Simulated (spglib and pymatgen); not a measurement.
## NaSr₄(BN₂)₃: one structure

NaSr$_{4}$(BN$_{2}$)$_{3}$: cubic, a = 7.5915 Å, b = 7.5915 Å, c = 7.5915 Å, α = 90.00°, β = 90.00°, γ = 90.00°.

Q: Give the spacings of the planes (321) and (-1 0 3) and the angle between them.

A: d(321) = 2.029 Å, d(-1 0 3) = 2.401 Å, angle between normals 90.0°; both lie in the zone [3 -5 1].

Q: Give the spacings of the planes (-1 2 -1) and (1 -2 2) and the angle between them.

A: d(-1 2 -1) = 3.099 Å, d(1 -2 2) = 2.530 Å, angle between normals 162.3°; both lie in the zone [210].

Q: Compute d for (-1 -1 3) and (203) and their interplanar angle.

A: d(-1 -1 3) = 2.289 Å, d(203) = 2.106 Å, angle between normals 54.2°; both lie in the zone [-3 9 2].

The structure is the DFT-relaxed one (GGA, GGA+U or r2SCAN) of Materials Project entry mp-10811. By spglib and pymatgen, symprec 0.01 Å.
